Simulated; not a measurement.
# Bethe-Salpeter calculation for Al2O3 (Corundum)

Wanted: the optical gap of Al2O3 (Corundum), as against its quasiparticle gap.

Program: an electronic-structure code. Level of theory: G0W0 and the Bethe-Salpeter equation on PBE, plane waves, PAW. Results are calculated unless marked as measured.

## Step 1: The structure

It takes space group R-3c (No. 167, trigonal). Conventional cell: a = 4.760 Å, b = 4.760 Å, c = 12.996 Å, α = 90.00°, β = 90.00°, γ = 120.00°. Nearest to Al lie 6 O at 1.85 to 1.97 Å. O has 4 Al at 1.85 to 1.97 Å nearest. Farther neighbours and most contacts between anions are not listed.

The cell and positions come from the Crystallography Open Database and are kept as given unless a step says otherwise. The default PAW set here is soft_2. Its files were made with PBE.

## Step 2: The shift of the conduction bands

Now the one-shot GW correction: screening in the RPA, then the self-energy of the levels asked for.

This step: G0W0 on PBE, plane waves, PAW.

input.yaml reads:

```yaml
crystal:
  lattice:
    - [2.38025, 1.3742379782, 4.3318666667]
    - [-2.38025, 1.3742379782, 4.3318666667]
    - [0.0, -2.7484759565, 4.3318666667]
  atoms:
    - { symbol: Al, position: [0.35216, 0.35216, 0.35216] }
    - { symbol: Al, position: [0.14784, 0.14784, 0.14784] }
    - { symbol: Al, position: [0.64784, 0.64784, 0.64784] }
    - { symbol: Al, position: [0.85216, 0.85216, 0.85216] }
    - { symbol: O, position: [0.55668, 0.94332, 0.25] }
    - { symbol: O, position: [0.25, 0.55668, 0.94332] }
    - { symbol: O, position: [0.94332, 0.25, 0.55668] }
    - { symbol: O, position: [0.44332, 0.05668, 0.75] }
    - { symbol: O, position: [0.75, 0.44332, 0.05668] }
    - { symbol: O, position: [0.05668, 0.75, 0.44332] }
kpoints:
  mp_grid: { grid: [4, 4, 4] }
hamiltonian:
  xc: pbe
scf:
  occupations: { method: fixed }
gw:
  n_empty_bands: 466
  ecut_chi: 180.0
  qp_bands: [v3, c3]
  qp_kpoints: band_edges
  screening: { model: contour_deformation }
```

The run is started by

```bash
> dft run input.yaml --threads 3 --pin off --max-ram 92160MiB --backend cuda --events-out ev --progress --plain --runs-dir out --devices 1 --max-vram 13GiB  # rebuilt from the run's record
```

Numbers of over 12 decimals in the logs are rounded to 6 here.

Log:

```text
GPUs: using 1 of 1 available (devices: 1).
Engine: dft, x86_64-unknown-linux-gnu
Pseudopotentials: kind: paw
Pseudopotential: Al, paw, valence charge 3, recommended cutoff 420 eV (normal), Al.paw
Pseudopotential: O, paw, valence charge 6, recommended cutoff 420 eV (normal), O.paw
Functional definition: PBE
  parameter kappa = 0.804
  parameter beta = 0.066725
  exchange = pbe_x(kappa = kappa, mu = beta*pi^2/3)
  correlation = pbe_c(beta = beta)
device memory: the entry about to start is reckoned to put 1.7 GiB on a device that reports 44.5 GiB free (of which the cap on the GPU budget leaves the run 13.0 GiB)
GPU FFT provider: cuFFT
GPU libraries: cuBLAS 13.8.2, cuFFT 12.4.0, cuSOLVER 12.3.4
Crystal: 10 atoms, lattice volume = 85.018 Å³
Basis set: ecut = 420 eV, 1653 PW (Γ)
Bands: 34, of which v1, the nominal top of the filled ones, is band 24 counted from 1 (23 counted from 0)
Symmetry: 12 space group operations
Space group: R-3c (ITA 167), of the structure as read, at distance tolerance 4.4e-5 Å
k-points: 13 of 64
Non-local potential: Al, projectors of the file, l = 0: 2, l = 1: 2, l = 2: 1
Non-local potential: O, projectors of the file, l = 0: 2, l = 1: 2, l = 2: 1
PAW form: soft (Blöchl's): semilocal exchange-correlation on the pseudo side does not see the compensation charge
PAW one-centre angular grid: Al, 110 points (default); XC on 64 Gauss nodes
PAW one-centre angular grid: O, 110 points (default); XC on 64 Gauss nodes
Initial density: superposition of atomic densities (neutral atoms: chi_scale 0, normalization atom), corrected by the library's trained network
Initial wavefunctions: pseudopotential atomic-orbital guess
[...]
gw.qp_kpoints: band_edges: 11 of 13 stored k-points solved, in 1 pass; an edge of the gap read off the rows below is read off those points alone
    valence top: of the k-points left out ik 10 came nearest to being solved in a further pass, in band 24 (counted from 1, as in the quasiparticle table): it holds the edge there only if its correction is more favourable than any solved in that band by at least 0.513 eV; those differ by 0.106 eV
    conduction bottom: of the k-points left out ik 10 came nearest to being solved in a further pass, in band 25 (counted from 1, as in the quasiparticle table): it holds the edge there only if its correction is more favourable than any solved in that band by at least 2.658 eV; those differ by 0.368 eV
    ik  band        ε_KS         Σx   Σc(E_QP)       V_xc       Z   E_QP_lin       E_QP  E_QP is
     0    22      7.7066   -26.9900     4.1000   -21.3928  0.8059     6.1945     6.2095  root
     0    23      7.7066   -26.9900     4.1000   -21.3928  0.8059     6.1945     6.2095  root
     0    24      7.7510   -26.9138     4.0481   -21.3873  0.8065     6.2581     6.2726  root
     0    25     13.9678   -11.3835    -3.9732   -16.6328  0.8496    15.2510    15.2440  root
     0    26     16.9106    -7.9116    -4.4076   -13.5347  0.8552    18.1336    18.1261  root
     0    27     18.5127   -10.0280    -4.6721   -16.4078  0.8456    20.2371    20.2204  root
     1    22      7.3014   -26.5359     4.2428   -20.7076  0.8034     5.6978     5.7159  root
     1    23      7.5967   -26.8143     4.1565   -21.1261  0.8050     6.0488     6.0650  root
[...]
12    24      7.3684   -26.7487     4.1953   -20.9898  0.8045     5.7876     5.8048  root
    12    25     16.4293   -10.5419    -4.3096   -16.2397  0.8433    17.8275    17.8175  root
    12    26     16.4293   -10.5419    -4.3096   -16.2397  0.8433    17.8275    17.8175  root
    12    27     18.8590    -7.1141    -4.6140   -13.0268  0.8560    20.1672    20.1578  root
[key lines of the parts left out:]
SCF converged after 6 iterations
Free energy (F): -5569.550833 eV
Fermi energy:    7.750965 eV
```

Run time: 29 s. Hardware: 1 × NVIDIA H100 80GB HBM3 (shared by 6 runs) with 3 threads of AMD EPYC 7R13 (Zen 3), shared host; peak memory 1.7 GiB.

This step gave:

| Item | Value |
| --- | --- |
| bands summed | 490 |
| RPA ε∞ on this mesh (eigenvalues) | 3.058, 3.089, 3.089 |
| plane waves in the screening matrix | 465 |
| q-points in the mesh | 64 |
| G0W0 gap on the mesh | 8.971 eV |
| k of the valence top | 0, 0, 0 |
| k of the conduction bottom | 0, 0, 0 |
| starting gap on the mesh | 6.217 eV |
| Z at the valence top | 0.8065 |
| Z at the conduction bottom | 0.8496 |
| least direct G0W0 gap on the computed points | 8.971 eV |

The gap on the mesh goes from 6.22 eV to 8.97 eV, a correction of +2.75 eV. Between the two edge states, bare exchange in place of the xc potential would open the gap by 10.78 eV, and correlation takes back 8.02 eV.

The least gap on the mesh changes by +2.754 eV; this is taken as a rigid shift (scissors) of the empty bands in the next step.

## Step 3: Excitons and spectrum

Light makes an electron and a hole together. The Bethe-Salpeter equation adds their screened attraction and their exchange, in a window of bands around the gap. The screening is rebuilt for this mesh, statically, with 138 empty bands and 150 eV, which need not match the G0W0 run that gave the shift.

This step: Bethe-Salpeter equation with static RPA screening on PBE, plane waves, PAW.

Changes to input.yaml since step 2:

```diff
@@ -23,6 +23,14 @@
 gw:
-  n_empty_bands: 466
-  ecut_chi: 180.0
-  qp_bands: [v3, c3]
-  qp_kpoints: band_edges
-  screening: { model: contour_deformation }
+  n_empty_bands: 138
+  ecut_chi: 150
+  qp_bands: [v1, c1]
+  qp_kpoints: []
+  bse:
+    transition_bands: [v16, c6]
+    qp_source: scissors
+    spin: both
+    broadening: 0.15
+    e_max: 15
+    de: 0.1
+    n_excitons: 12
+    scissors: 2.754
```

Log:

```text
GPUs: using 1 of 1 available (devices: 1).
[...]
GPU FFT provider: cuFFT
GPU libraries: cuBLAS 13.8.2, cuFFT 12.4.0, cuSOLVER 12.3.4
Crystal: 10 atoms, lattice volume = 85.018 Å³
Basis set: ecut = 420 eV, 1653 PW (Γ)
Bands: 34, of which v1, the nominal top of the filled ones, is band 24 counted from 1 (23 counted from 0)
Symmetry: 12 space group operations
[...]
k-points: 13 of 64
[...]
GPU buffer pool allocated for 46656 grid points (all kernels)
[...]
SCF iter   1: F=—  HF=-5569.548618 eV  |F-HF|=—  |Δ(HF+E_count)|=         —  Δρ=1.69e-3  dr2=1.16e-3  ethr=1.77e-3  ⟨swp⟩=5.3  Hψ=1777  notcnv=0  defer=87
[...]
SCF iter   6: F=-5569.550833 eV  HF=-5569.550833 eV  |F-HF|=1.32e-9  |Δ(HF+E_count)|=   2.51e-9  Δρ=2.09e-6  dr2=2.10e-9  ethr=6.81e-11  ⟨swp⟩=10.0  Hψ=2376  notcnv=0
SCF 1 converged in 6 iterations: F = -5569.550833 eV  dr2 = 2.10e-9
[...]
NSCF: frozen V_eff on 13 k-points
[...]
G₀W₀ screening: q 1/13
[... further progress lines ...]
BSE kernel: spin channel 1/2
BSE solve: spin channel 1/2
BSE kernel: spin channel 2/2
BSE solve: spin channel 2/2
[...]
SCF converged after 6 iterations
Free energy (F): -5569.550833 eV
[...]
Internal energy: -5569.550833 eV  (E = F + TS)
E sigma→0 (E₀):  -5569.550833 eV
Fermi energy:    7.750965 eV
[...]
--- Band table (eV; the first three rows and the last of 13) ---
  k-point 0: bands = [... 20 lower, 7.2534, 7.7066, 7.7066, 7.7510, 13.9678, 16.9106, 18.5127, 19.2898, ... 6 higher]
  k-point 1: bands = [... 20 lower, 6.9864, 7.3014, 7.5967, 7.6382, 15.2220, 17.8162, 17.9062, 18.5498, ... 6 higher]
  k-point 2: bands = [... 20 lower, 6.8416, 6.8416, 7.4771, 7.4771, 17.2217, 17.2217, 17.4052, 17.4052, ... 6 higher]
  k-point 12: bands = [... 20 lower, 7.3684, 7.3684, 7.3684, 7.3684, 16.4293, 16.4293, 18.8590, 18.8590, ... 6 higher]
--- G₀W₀: static screening alone, 64 q-points, 138 empty bands' worth ---
[...]
no quasiparticle row is asked (gw.qp_kpoints: []): no self-energy is formed
--- BSE, the full Hamiltonian: transition bands 9..30 (1-based), QP source scissors Δ = 2.7540 eV, η = 0.1500 eV ---
  direct gap over the transition bands E_g = 8.9709 eV
  independent-particle ε₂ (isotropic): the first peak in photon energy that reaches 0.5 of the largest value on the photon grid stands at 14.0000 eV
  singlet: D = 6144 transitions (at most N_k N_v N_c = 64·16·6), matrices of 50.33 MB by symmetry, their asymmetry as assembled 5.35e-13
    solver: dense (6144 poles)
    ε₂ (isotropic): the first peak in photon energy that reaches 0.5 of the largest value on the photon grid stands at 9.3000 eV
    lowest excitons Ω (binding E_g − Ω): Ω1 = 8.2623 eV (0.7086 eV) Ω2 = 8.2983 eV (0.6726 eV) Ω3 = 8.2983 eV (0.6726 eV)
  triplet (exchange-off; dark — its exciton energies are the physical product): D = 6144 transitions (at most N_k N_v N_c = 64·16·6), matrices of 50.33 MB by symmetry, their asymmetry as assembled 5.36e-13
    solver: dense (6144 poles)
[...]
```

Run time: 24 s. Hardware: 1 × NVIDIA H100 80GB HBM3 (shared by 6 runs) with 3 threads; peak memory 1.5 GiB.

This step gave:

```yaml
rpa_eps_infinity_on_this_mesh_eigenvalues: 3.058, 3.087, 3.087
lowest_singlet_exciton: 8.262 eV
binding_of_the_lowest_state_below_the_direct_gap: 0.7086 eV
first_strong_exciton_over_a_fiftieth_of_the_strongest_listed: 8.262 eV
direct_gap_of_the_transition_levels: 8.971 eV
transitions_in_the_window: 6144
lowest_triplet_exciton: 8.217 eV
triplet_binding: 0.7540 eV
```

The binding is 0.94 times the screened Coulomb term of one mesh cell (0.75 eV), so it is not shown settled.

The lowest singlet stands at 8.262 eV, 0.709 eV under the least direct gap on its mesh.

Singlet. Lines of the exciton spectrum (strongest = 100):

```csv
position (eV),lines merged,label,"weight, relative"
8.262,1,binding 0.709 eV,25
8.298,2,binding 0.673 eV,53
8.728,2,binding 0.243 eV,0.0
9.273,2,0.302 eV above the gap,100
9.366,1,0.395 eV above the gap,70
9.388,2,0.417 eV above the gap,0.0
9.523,2,0.552 eV above the gap,0.0
```

Labels count from the least direct gap. A state built on deeper or higher bands can be bound though it lies near or above that gap.

The ε₂ has structure finer than the step of the table below, so its rows give means over 0.5 eV, whole bins alone (the curve runs from 0 to 15 eV). Peaks (eV: height): BSE xx=yy 9.30: 4.63, 10.80: 5.70, 11.50: 4.89, 12.30: 5.66; BSE zz 8.30: 2.17, 9.40: 5.92, 10.90: 5.18, 11.80: 5.01; no interaction, no local fields xx=yy 10.40: 1.31, 11.70: 2.10, 12.40: 2.95, 14.00: 5.72; no interaction, no local fields zz 10.30: 1.66, 14.00: 4.72.

Lorentzian half-width 0.15 eV; transition window only. Limits: finite bands, cutoff and mesh; exciton not shown settled in the k mesh. The ε₂ by photon energy; means over each step:

| photon energy (eV) | BSE xx=yy | BSE zz | no interaction, no local fields xx=yy | no interaction, no local fields zz |
| --- | --- | --- | --- | --- |
| 0.5 | 0.00147 | 0.00131 | 8.3e-4 | 7.6e-4 |
| 1.0 | 0.00298 | 0.00266 | 0.00168 | 0.00154 |
| 1.5 | 0.00457 | 0.00408 | 0.00257 | 0.00235 |
| 2.0 | 0.00630 | 0.00562 | 0.00350 | 0.00320 |
| 2.5 | 0.00823 | 0.00735 | 0.00450 | 0.00412 |
| 3.0 | 0.0104 | 0.00932 | 0.00559 | 0.00512 |
| 3.5 | 0.0130 | 0.0116 | 0.00681 | 0.00624 |
| 4.0 | 0.0161 | 0.0145 | 0.00819 | 0.00752 |
| 4.5 | 0.0200 | 0.0180 | 0.00979 | 0.00900 |
| 5.0 | 0.0251 | 0.0226 | 0.0117 | 0.0108 |
| 5.5 | 0.0320 | 0.0289 | 0.0140 | 0.0129 |
| 6.0 | 0.0420 | 0.0381 | 0.0168 | 0.0156 |
| 6.5 | 0.0579 | 0.0531 | 0.0206 | 0.0192 |
| 7.0 | 0.0878 | 0.0817 | 0.0257 | 0.0241 |
| 7.5 | 0.168 | 0.163 | 0.0336 | 0.0318 |
| 8.0 | 0.829 | 0.891 | 0.0484 | 0.0472 |
| 8.5 | 1.32 | 1.11 | 0.103 | 0.114 |
| 9.0 | 1.83 | 1.51 | 0.394 | 0.396 |
| 9.5 | 2.93 | 3.51 | 0.215 | 0.173 |
| 10.0 | 1.78 | 1.14 | 0.719 | 0.525 |
| 10.5 | 3.16 | 1.42 | 1.17 | 1.44 |
| 11.0 | 4.00 | 4.06 | 0.680 | 0.901 |
| 11.5 | 4.11 | 4.16 | 1.28 | 0.803 |
| 12.0 | 4.54 | 4.30 | 1.81 | 1.59 |
| 12.5 | 4.42 | 3.14 | 2.55 | 2.45 |
| 13.0 | 3.11 | 2.48 | 2.77 | 3.19 |
| 13.5 | 2.66 | 1.94 | 4.48 | 4.36 |
| 14.0 | 2.17 | 1.73 | 5.46 | 4.43 |
| 14.5 | 1.73 | 1.77 | 5.06 | 3.87 |

## Step 4: What came out

* direct gap of the transition levels: 8.971 eV
* lowest singlet exciton: 8.262 eV (not shown settled in the k mesh)
* binding of the lowest state below the direct gap: 0.709 eV (not shown settled in the k mesh)
* first strong exciton (over a fiftieth of the strongest listed): 8.262 eV (not shown settled in the k mesh)
* lowest triplet exciton: 8.217 eV (not shown settled in the k mesh)
* BSE settings: 4×4×4 mesh, bands v16 to c6, scissors 2.754 eV, screening to 150 eV, broadening 0.15 eV
* known limits: not at the basis limit

**Reading.** The lowest singlet lies at 8.262 eV, 0.709 eV below the direct gap of 8.971 eV and is bright. The lowest triplet lies 45 meV below the lowest singlet; electron-hole exchange lifts the singlet. Averaged over the axes and within the window, the tallest peak of ε₂ lies at 14.0 eV without the electron-hole interaction and at 10.9 eV with it (not always the same feature), and its height goes from 5.4 to 5.1; the share of the area under ε₂ that lies below the direct gap goes from 2 % (broadening alone) to 8 %. One cell of this mesh carries a screened Coulomb term of about 0.75 eV (Madelung constant of a cube times e² over ε∞ and the supercell's size, a rough estimate for this lattice), and the binding is 0.94 times that, so much of it may be the mesh's own, and it is not shown settled. A rigid shift treats all transitions alike. In the G0W0 table the openings from the upper filled bands to the empty bands at the same k run from +2.67 to +3.25 eV (median +2.97), where the shift is +2.75 eV, so peaks stand off by such differences. Screening is static and electronic alone, with no phonons, and the spectrum holds only transitions inside the band window.

[Paths, hosts, dates, memory and timing lines, banners, echoed tables and standing remarks are left out of the program output.]

[Logs are printed without paths, hosts, clocks, repeated set-up lines and the standing remarks that a program may print on its own settings, such as how far it seeks lower states.]

[Runs of the session that timed out or met a known fault of the program may be left out.]

[Cells called generated may have been cut or substituted from an entry of the Crystallography Open Database or the Materials Project.]

[Hosts, paths, dates, database ids (printed as entryN), source tags and the programs' standing remarks are cut or masked in the printed files.]
